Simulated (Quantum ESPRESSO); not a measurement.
## NdSbPt: parallel and opposed starts

Aim: find out which collinear order of NdSbPt costs least.

Main program and level: Quantum ESPRESSO 7.5; PBE with U = 4.8 eV on Nd f (atomic projectors); plane waves with SSSP 1.3 efficiency PBE potentials, no spin-orbit coupling.

### Step 1. The structure

The structure is hexagonal, space group P6_3mc (No. 186). The conventional cell has a = 4.538 Å, b = 4.538 Å, c = 8.205 Å, α = 90.00°, β = 90.00°, γ = 120.00°. Nd has 3 Pt at 3.14 Å and 6 Sb at 3.28 to 3.38 Å nearest. Nearest to Sb lie 3 Pt at 2.65 Å and 6 Nd at 3.28 to 3.38 Å. Pt has 3 Sb at 2.65 Å and 3 Nd at 3.14 Å nearest. Farther neighbours are not listed.

As a file:

```
Nd Sb Pt
1.0
     4.53774    0.00000    0.00000
    -2.26887    3.92980    0.00000
     0.00000    0.00000    8.20486
Nd Sb Pt
2 2 2
Cartesian
  0.0000 0.0000 4.0868
  0.0000 0.0000 8.1893
  2.2689 1.3099 1.9585
  0.0000 2.6199 6.0609
  0.0000 2.6199 2.3557
  2.2689 1.3099 6.4581
```

The cell comes from Materials Project 2023-11-01, a database of computed structures, and need not be the stable phase.

The settings of this session are cheaper than careful work needs (see the inputs), so it shows what such settings give, not the properties of the crystal.

### Step 2. Run 1 (ferro ++)

The signs are those of the starting moments on the seeded atoms, the atoms that are given a moment.

ASE passes magmoms on as starting_magnetization. pw.x reads values of 1 or more as Bohr magnetons; where all are smaller, it reads them as fractions of the valence charge.

Input file pw.py:

```python
from ase import Atoms
from ase.calculators.espresso import Espresso, EspressoProfile

atoms = Atoms(['Nd', 'Nd', 'Sb', 'Sb', 'Pt', 'Pt'],
    cell=[[4.53773832, 0.0, 0.0],
         [-2.26886916, 3.92979666, 0.0],
         [0.0, 0.0, 8.20486301]],
    scaled_positions=[[0.0, 0.0, 0.49809781],
         [0.0, 0.0, 0.99809781],
         [0.66666667, 0.33333333, 0.23869741],
         [0.33333333, 0.66666667, 0.73869741],
         [0.33333333, 0.66666667, 0.28710479],
         [0.66666667, 0.33333333, 0.78710479]],
    pbc=True,
    magmoms=[3.0, 3.0, 0.0, 0.0, 0.0, 0.0])
input_data = {
    'control': {'calculation': 'scf', 'prefix': 'pwscf', 'outdir': './tmp', 'disk_io': 'nowf', 'tprnfor': True, 'tstress': True},
    'system': {'ecutwfc': 30.0, 'ecutrho': 240.0, 'nbnd': 60, 'occupations': 'smearing', 'smearing': 'fd', 'degauss': 0.00734986, 'nspin': 2},
    'electrons': {'conv_thr': 1.2e-08, 'electron_maxstep': 150, 'mixing_beta': 0.5, 'mixing_ndim': 12},
}
atoms.calc = Espresso(
    profile=EspressoProfile(command='mpirun -n 2 pw.x -nk 2', pseudo_dir='pseudo'),
    pseudopotentials={'Sb': 'sb_pbe_v1.4.uspp.F.UPF', 'Nd': 'Nd.paw.z_14.atompaw.wentzcovitch.v1.2.upf', 'Pt': 'pt_pbe_v1.4.uspp.F.UPF'},
    input_data=input_data,
    kpts=(4, 4, 2),
    koffset=(0, 0, 0),
    additional_cards=['HUBBARD {atomic}', 'U Nd-4f 4.8000'])
energy = atoms.get_potential_energy(force_consistent=True)
print(f'free energy: {energy:.6f} eV')
print('site moments (muB):', atoms.get_magnetic_moments().round(3))
```

On the command line:

```bash
$ OMP_NUM_THREADS=1 python3 pw.py > pw.log
```

Log:

```text
AssertionError: ((2, 0), 8)
(pw.x finished, but the reader of ASE stopped at the Hubbard occupations in its output; the numbers below come from pw.x itself.)

--- espresso.pwo ---
Program PWSCF v.7.5 starts

Warning: card &CELL ignored
Warning: card &FCP ignored
Warning: card &RISM ignored

     file Nd.paw.z_14.atompaw.wentzcovitch.v1.2.upf: wavefunction(s)  6S 0P 5D 0D 0F renormalized
     Message from routine setup:
     using ibrav=0 with symmetry is DISCOURAGED, use correct ibrav instead

     K-points division:     npool     =       2
     Subspace diagonalization in iterative solution of the eigenvalue problem:

     G-vector sticks info
     --------------------
     sticks:   dense  smooth     PW     G-vecs:    dense   smooth      PW
     Sum        1213     595    187                61961    21817    3503

     Using Slab Decomposition

     bravais-lattice index     =            0
     lattice parameter (alat)  =       8.5751  a.u.
     unit-cell volume          =     987.3644 (a.u.)^3
     number of atoms/cell      =            6
     number of atomic types    =            3
     number of electrons       =        90.00
     number of Kohn-Sham states=           60
     kinetic-energy cutoff     =      30.0000  Ry
     charge density cutoff     =     240.0000  Ry
     scf convergence threshold =      1.2E-08
     mixing beta               =       0.5000
     number of iterations used =           12  plain     mixing
     Exchange-correlation=  SLA  PW   PBX  PBC
                           (   1   4   3   4   0   0   0)
     Hubbard projectors: atomic
     Hubbard parameters of DFT+U (Dudarev formulation) in eV:
     U(Nd-4f) =  4.8000

     Internal variables: lda_plus_u =T, lda_plus_u_kind = 0

     Internal variables: orbital_resolved =F, hub_pot_fix =F, apply_U = F

     celldm(1)=   8.575083  celldm(2)=   0.000000  celldm(3)=   0.000000
     celldm(4)=   0.000000  celldm(5)=   0.000000  celldm(6)=   0.000000

     crystal axes: (cart. coord. in units of alat)
               a(1) = (   1.000000   0.000000   0.000000 )
               a(2) = (  -0.500000   0.866025   0.000000 )
               a(3) = (   0.000000   0.000000   1.808139 )

     reciprocal axes: (cart. coord. in units 2 pi/alat)
               b(1) = (  1.000000  0.577350 -0.000000 )
               b(2) = (  0.000000  1.154701  0.000000 )
               b(3) = (  0.000000 -0.000000  0.553055 )

     PseudoPot. # 1 for Nd read from file:
     Nd.paw.z_14.atompaw.wentzcovitch.v1.2.upf
     Pseudo is Projector augmented-wave + core cor, Zval = 14.0
     Generated using ATOMPAW code
     Shape of augmentation charge: BESSEL
     Using radial grid of 1105 points,  8 beta functions with:
                l(1) =   0
                l(2) =   0
                l(3) =   1
                l(4) =   1
                l(5) =   2
                l(6) =   2
                l(7) =   3
                l(8) =   3
     Q(r) pseudized with 0 coefficients

     PseudoPot. # 2 for Sb read from file:
     sb_pbe_v1.4.uspp.F.UPF
     Pseudo is Ultrasoft + core correction, Zval = 15.0
     Generated by new atomic code, or converted to UPF format
     Using radial grid of  891 points,  6 beta functions with:
                l(1) =   0
                l(2) =   0
                l(3) =   1
                l(4) =   1
                l(5) =   2
                l(6) =   2
     Q(r) pseudized with  8 coefficients,  rinner =    1.350   1.350   1.350
                                                       1.350   1.350

     PseudoPot. # 3 for Pt read from file:
     pt_pbe_v1.4.uspp.F.UPF
     Pseudo is Ultrasoft + core correction, Zval = 16.0
     Generated by new atomic code, or converted to UPF format
     Using radial grid of  985 points,  6 beta functions with:
                l(1) =   0
                l(2) =   0
                l(3) =   1
                l(4) =   1
                l(5) =   2
                l(6) =   2
     Q(r) pseudized with  8 coefficients,  rinner =    1.300   1.300   1.300
                                                       1.300   1.300

     atomic species   valence    mass     pseudopotential
     Nd               14.00   144.24200     Nd( 1.00)
     Sb               15.00   121.76000     Sb( 1.00)
     Pt               16.00   195.08400     Pt( 1.00)

     Starting magnetic structure
     atomic species   magnetization
     Nd              0.214
     Sb              0.000
     Pt              0.000

     12 Sym. Ops. (no inversion) found ( 6 have fractional translation)

   Cartesian axes

     site n.     atom                  positions (alat units)
         1        Nd     tau(   1) = (   0.0000000   0.0000000   0.9006302  )
         2        Nd     tau(   2) = (   0.0000000   0.0000000   1.8046999  )
         3        Sb     tau(   3) = (   0.5000000   0.2886751   0.4315982  )
         4        Sb     tau(   4) = (  -0.0000000   0.5773503   1.3356678  )
         5        Pt     tau(   5) = (  -0.0000000   0.5773503   0.5191255  )
         6        Pt     tau(   6) = (   0.5000000   0.2886751   1.4231951  )

     number of k points=     8  Fermi-Dirac smearing, width (Ry)=  0.0073
                       cart. coord. in units 2pi/alat
        k(    1) = (   0.0000000   0.0000000   0.0000000), wk =   0.0312500
        k(    2) = (   0.0000000   0.0000000  -0.2765274), wk =   0.0312500
        k(    3) = (   0.0000000   0.2886751   0.0000000), wk =   0.1875000
        k(    4) = (   0.0000000   0.2886751  -0.2765274), wk =   0.1875000
        k(    5) = (   0.0000000  -0.5773503   0.0000000), wk =   0.0937500
        k(    6) = (   0.0000000  -0.5773503  -0.2765274), wk =   0.0937500
        k(    7) = (   0.2500000   0.4330127   0.0000000), wk =   0.1875000
        k(    8) = (   0.2500000   0.4330127  -0.2765274), wk =   0.1875000

     Dense  grid:    61961 G-vectors     FFT dimensions: (  45,  45,  80)

     Smooth grid:    21817 G-vectors     FFT dimensions: (  30,  30,  60)

     Check: negative core charge=   -0.000003
     Generating pointlists ...
     new r_m :   0.2855 (alat units)  2.4478 (a.u.) for type    1
     new r_m :   0.2409 (alat units)  2.0656 (a.u.) for type    2
     new r_m :   0.2409 (alat units)  2.0656 (a.u.) for type    3

     Initial potential from superposition of free atoms

     starting charge      86.9876, renormalised to      90.0000

     negative rho (up, down):  1.862E-01 1.865E-01

     STARTING HUBBARD OCCUPATIONS:

     =================== HUBBARD OCCUPATIONS ===================
     ------------------------ ATOM    1 ------------------------
     Tr[ns(  1)] (up, down, total) =   3.00000  0.00000  3.00000
     Atomic magnetic moment for atom   1 =   3.00000
     [... lines left out ...]
     ------------------------ ATOM    2 ------------------------
     Tr[ns(  2)] (up, down, total) =   3.00000  0.00000  3.00000
     Atomic magnetic moment for atom   2 =   3.00000
     [... lines left out ...]
     Number of occupied Hubbard levels =    6.0000

     Atomic wfc used for Hubbard projectors are NOT orthogonalized

     Starting wfcs are  106 randomized atomic wfcs
     Checking if some PAW data can be deallocated...

     Self-consistent Calculation

     iteration #  1     ecut=    30.00 Ry     beta= 0.50
     Davidson diagonalization with overlap
     ethr =  1.00E-02,  avg # of iterations =  2.0

     =================== HUBBARD OCCUPATIONS ===================
     ------------------------ ATOM    1 ------------------------
     Tr[ns(  1)] (up, down, total) =   3.60707  0.07673  3.68380
     Atomic magnetic moment for atom   1 =   3.53035
     [... lines left out ...]
     ------------------------ ATOM    2 ------------------------
     Tr[ns(  2)] (up, down, total) =   3.60707  0.07673  3.68380
     Atomic magnetic moment for atom   2 =   3.53035
     [... lines left out ...]
     Number of occupied Hubbard levels =    7.3676

     negative rho (up, down):  1.673E-01 1.690E-01

     total energy              =   -1861.61694517 Ry
     estimated scf accuracy    <       8.54802801 Ry

     total magnetization       =     6.88 Bohr mag/cell
     absolute magnetization    =     8.36 Bohr mag/cell

     iteration #  2     ecut=    30.00 Ry     beta= 0.50
     Davidson diagonalization with overlap
     ethr =  9.50E-03,  avg # of iterations =  5.2

     negative rho (up, down):  1.707E-01 1.721E-01

     total energy              =   -1862.49082789 Ry
     estimated scf accuracy    <      25.79569163 Ry

     total magnetization       =     0.72 Bohr mag/cell
     absolute magnetization    =     0.78 Bohr mag/cell

     iteration #  3     ecut=    30.00 Ry     beta= 0.50
     Davidson diagonalization with overlap
     ethr =  9.50E-03,  avg # of iterations =  3.6

     negative rho (up, down):  1.721E-01 1.733E-01

     total energy              =   -1864.03434237 Ry
     estimated scf accuracy    <      22.75781191 Ry

     total magnetization       =    14.16 Bohr mag/cell
     absolute magnetization    =    14.22 Bohr mag/cell

     [... further iterations left out ...]

     iteration # 35     ecut=    30.00 Ry     beta= 0.50
     Davidson diagonalization with overlap
     ethr =  3.02E-09,  avg # of iterations =  4.9

     negative rho (up, down):  1.709E-01 1.720E-01

     total energy              =   -1866.30131432 Ry
     estimated scf accuracy    <       0.00001809 Ry

     total magnetization       =     6.78 Bohr mag/cell
     absolute magnetization    =     7.51 Bohr mag/cell

     iteration # 36     ecut=    30.00 Ry     beta= 0.50
     Davidson diagonalization with overlap
     ethr =  3.02E-09,  avg # of iterations =  3.4

     negative rho (up, down):  1.709E-01 1.720E-01

     total energy              =   -1866.30131354 Ry
     estimated scf accuracy    <       0.00000430 Ry

     total magnetization       =     6.78 Bohr mag/cell
     absolute magnetization    =     7.50 Bohr mag/cell

     iteration # 37     ecut=    30.00 Ry     beta= 0.50
     Davidson diagonalization with overlap
     ethr =  3.02E-09,  avg # of iterations =  3.9

     negative rho (up, down):  1.709E-01 1.720E-01

     total energy              =   -1866.30131654 Ry
     estimated scf accuracy    <       0.00000033 Ry

     total magnetization       =     6.78 Bohr mag/cell
     absolute magnetization    =     7.50 Bohr mag/cell

     iteration # 38     ecut=    30.00 Ry     beta= 0.50
     Davidson diagonalization with overlap
     ethr =  3.68E-10,  avg # of iterations =  4.3

     negative rho (up, down):  1.709E-01 1.720E-01

     Magnetic moment per site  (integrated on atomic sphere of radius R)
     atom   1 (R=0.285)  charge= 11.6716  magn=  3.4576
     atom   2 (R=0.285)  charge= 11.6716  magn=  3.4576
     atom   3 (R=0.241)  charge= 12.1556  magn= -0.0469
     atom   4 (R=0.241)  charge= 12.1556  magn= -0.0469
     atom   5 (R=0.241)  charge= 13.7226  magn= -0.0926
     atom   6 (R=0.241)  charge= 13.7226  magn= -0.0926

     End of self-consistent calculation

     =================== HUBBARD OCCUPATIONS ===================
     ------------------------ ATOM    1 ------------------------
     Tr[ns(  1)] (up, down, total) =   3.57384  0.03336  3.60720
     Atomic magnetic moment for atom   1 =   3.54048
     [... lines left out ...]
     ------------------------ ATOM    2 ------------------------
     Tr[ns(  2)] (up, down, total) =   3.57384  0.03336  3.60720
     Atomic magnetic moment for atom   2 =   3.54048
     [... lines left out ...]
     Number of occupied Hubbard levels =    7.2144

     [... lines left out ...]
     the Fermi energy is    14.0876 ev

!    total energy              =   -1866.30131714 Ry
     estimated scf accuracy    <          7.5E-09 Ry
     smearing contrib. (-TS)   =      -0.01818158 Ry
     internal energy E=F+TS    =   -1866.28313556 Ry

     The total energy is F=E-TS. E is the sum of the following terms:
     one-electron contribution =    -298.05499825 Ry
     hartree contribution      =     216.55418914 Ry
     xc contribution           =    -230.92317524 Ry
     ewald contribution        =    -694.51673375 Ry
     Hubbard energy            =       0.13913796 Ry
     one-center paw contrib.   =    -859.48155543 Ry

     total magnetization       =     6.77 Bohr mag/cell
     absolute magnetization    =     7.50 Bohr mag/cell

     convergence has been achieved in  38 iterations

     negative rho (up, down):  1.709E-01 1.720E-01

     Forces acting on atoms (cartesian axes, Ry/au):

     atom    1 type  1   force =     0.00000000    0.00000000    0.01248569
     atom    2 type  1   force =    -0.00000000   -0.00000000    0.01248569
     atom    3 type  2   force =     0.00000000   -0.00000000   -0.00517556
     atom    4 type  2   force =    -0.00000000   -0.00000000   -0.00517556
     atom    5 type  3   force =     0.00000000    0.00000000   -0.00731014
     atom    6 type  3   force =    -0.00000000    0.00000000   -0.00731014

     Total force =     0.021731     Total SCF correction =     0.000017

     Computing stress (Cartesian axis) and pressure

     negative rho (up, down):  1.709E-01 1.720E-01
          total   stress  (Ry/bohr**3)                   (kbar)     P=      -46.65
  -0.00030151   0.00000000  -0.00000000          -44.35        0.00       -0.00
   0.00000000  -0.00030151  -0.00000000            0.00      -44.35       -0.00
  -0.00000000  -0.00000000  -0.00034828           -0.00       -0.00      -51.23

=------------------------------------------------------------------------------=
   JOB DONE.
=------------------------------------------------------------------------------=
```

It took 4 min on 2 MPI ranks of Arm Neoverse V2, shared host; peak memory 0.87 GiB; 8 min of CPU time.

Spin moment in the atom's sphere by atom:

| atom | spin moment in the atom's sphere (μB) |
| --- | --- |
| Nd1 | 3.46 |
| Nd2 | 3.46 |
| Sb3 | -0.05 |
| Sb4 | -0.05 |
| Pt5 | -0.09 |
| Pt6 | -0.09 |

Read from the output:

```
smearing term TS       : 0.2474 eV
pressure               : -4.665 GPa
magnetization          : 6.775 μB
absolute magnetization : 7.5 μB
final state            : ferromagnetic
```

[end of part 1 of 2]

[Logs and program files are shortened in this print: banners, set-up blocks, solver, clock and traceback lines can be left out without a mark of their own.]

[Logs are printed without paths, hosts, clocks, repeated set-up lines and the standing remarks that a program may print on its own settings, such as how far it seeks lower states.]

[Hosts, paths, dates, database ids (printed as entryN), source tags and the programs' standing remarks are cut or masked in the printed files.]

[Where a cell is said to come from a database of computed structures, the database is the Materials Project.]
